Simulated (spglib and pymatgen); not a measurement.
Cd: one structure

A powder of Cd is trigonal.

Simulated powder pattern, Cu Kα, λ = 1.54184 Å (kinematic, ideal powder, no thermal factors, no anomalous dispersion; the 18 strongest lines at most, above 1 %, up to 2θ = 90°):

```tsv
2θ (°)	I/Imax (%)
34.44	100
36.69	28
40.65	63
57.29	22
60.36	19
68.59	12
69.99	23
72.60	11
72.76	10
78.03	2.9
88.00	6.5
```

### Question
Index the lines and give the lattice centring and cell parameters.

### Answer
Centring R, a = b = 3.2161 Å, c = 7.3479 Å, α = β = 90.00°, γ = 120.00°. Lines: 34.44° (1 0 -1 1), 36.69° (0003), 40.65° (0 1 -1 2), 57.29° (1 1 -2 0), 60.36° (1 0 -1 4), 68.59° (0 2 -2 1), 69.99° (1 1 -2 3), 72.60° (2 0 -2 2), 72.76° (0 1 -1 5), 78.03° (0006), 88.00° (0 2 -2 4). The structure behind the pattern has space group R-3m, hexagonal axes (No. 166); the lines alone need not fix it.

Structure: Materials Project mp-1183542, relaxed with DFT. Analysis: spglib and pymatgen, 0.01 Å.
